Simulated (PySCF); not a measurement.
Gas-phase reaction: 2 Ti(NH₂)₄ + 3 Cl₂ = 2 TiCl₃NH₂ + 4 NH₃ + 2 N

Computed with PySCF and rigid-rotor harmonic-oscillator thermochemistry at 1 bar. † marks an energy on the PBE0/def2-TZVP geometry and frequencies; other levels use their own. MP2 and CCSD(T) freeze the core. 6-31G* has spherical d functions here. Open shells (unrestricted): N (multiplicity 4); the rest are closed-shell singlets. B3LYP is the form with VWN-RPA correlation. Ti(NH₂)₄, TiCl₃NH₂: computed as isolated molecules; such fragments, hydroxides, amides, oligomers or adducts are transient or little studied in the gas. MP2 isn't extrapolated to the basis-set limit; its ΔH°(298 K) is -235.0 kJ in def2-SVP and -93.5 kJ in def2-TZVPP. CCSD(T) isn't extrapolated to the basis-set limit. The harmonic model lacks anharmonicity and excited electronic states, which grow with temperature; levels with a mode under 35 cm⁻¹ are left out. Soft modes under 120 cm⁻¹ make the harmonic entropy rough for TiCl₃NH₂. Warning, large T1 diagnostic: Ti(NH₂)₄, TiCl₃NH₂ (CCSD(T)/def2-SVP†).

```tsv
level	ΔE electronic, kJ	ΔH°(298 K), kJ	ΔS°(298 K), J/K	ΔG°(600 K), kJ
B3LYP/6-31G*	-13	-14	411	-257
CCSD(T)/def2-SVP†	-213	-216	413	-460
HF/def2-TZVP†	-575	-578	413	-822
MP2/def2-SVP†	-232	-235	413	-479
MP2/def2-TZVPP†	-91	-93	413	-338
PBE/def2-SVP	66	65	397	-169
r2SCAN/def2-TZVP†	-49	-52	413	-296
LDA/def2-TZVP†	304	301	413	56
ωB97X-V/def2-TZVP†	29	26	413	-218
```
ΔH° is lowest at HF/def2-TZVP† and highest at LDA/def2-TZVP†. No reference value is set beside these.
